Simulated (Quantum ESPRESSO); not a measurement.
**An isovalent swap in CdTe: field gradients**

Host, cell and atoms relaxed with PBE and no dispersion term (field gradients by the PAW reconstruction of the field gradient on a scalar-relativistic PBE ground state (a modified build of Quantum ESPRESSO, JTH datasets), 20 Ha, k-mesh 4×4×4 through Γ):

```csv
site,site symmetry,Vzz (a.u.),η_Q,∣C_Q∣ (MHz)
"Cd (atoms 1, 3, 5, 7)",-43m,0,–,–
"Te (atoms 2, 4, 6, 8)",-43m,0,–,–
```

Its cell: a = 6.618 Å, b = 6.618 Å, c = 6.618 Å, α = 90.00°, β = 90.00°, γ = 90.00°.

Changed cell (atom 2 is the new one; 20 Ha, k-mesh 4×4×4 through Γ):

```yaml
crystal:
  lattice:
    - [6.51433, 0.00000, 0.00000]
    - [0.00000, 6.51433, 0.00000]
    - [0.00000, 0.00000, 6.51433]
  atoms:
    - { symbol: Cd, position: [0.00864, 0.00864, 0.99136] }
    - { symbol: Se, position: [0.25000, 0.25000, 0.75000] }
    - { symbol: Cd, position: [0.00864, 0.49136, 0.50864] }
    - { symbol: Te, position: [0.25000, 0.75000, 0.25000] }
    - { symbol: Cd, position: [0.49136, 0.00864, 0.50864] }
    - { symbol: Te, position: [0.75000, 0.25000, 0.25000] }
    - { symbol: Cd, position: [0.49136, 0.49136, 0.99136] }
    - { symbol: Te, position: [0.75000, 0.75000, 0.75000] }
```
The cell was made here from a computed Materials Project entry: one of 4 Te replaced by Se, cell and atoms relaxed (PBE without dispersion, pw.x of Quantum ESPRESSO, symmetry kept). The parent is CdTe in F-43m. The swapped cell is a model, not a known phase. Stability against distortions was not tested.

Quadrupole moments taken as inputs (sizes, barn, from the tables of PySCF and pymatgen): .

Convention: |Vzz| is the largest principal value, η_Q = (Vxx − Vyy)/Vzz, |C_Q| = |eQVzz/h|. Cores are frozen. Te had no test against all-electron runs. Spin–orbit coupling is left out, a limit on Te.

### Question
What do the sites of the changed cell show?

### Answer
```
site                   distance to atom 2 (Å)  Vzz (a.u.)   η_Q  ∣C_Q∣ (MHz)
---------------------  ----------------------  ----------  ----  -----------
Cd (atoms 1, 3, 5, 7)                    2.72  under 0.02     –            –
Se (atom 2)                                 –           0     –            –
Te (atoms 4, 6, 8)                       4.61      -0.588  0.00            –
```
The swap repeats in every cell, so this is an ordered compound and not a dilute impurity.
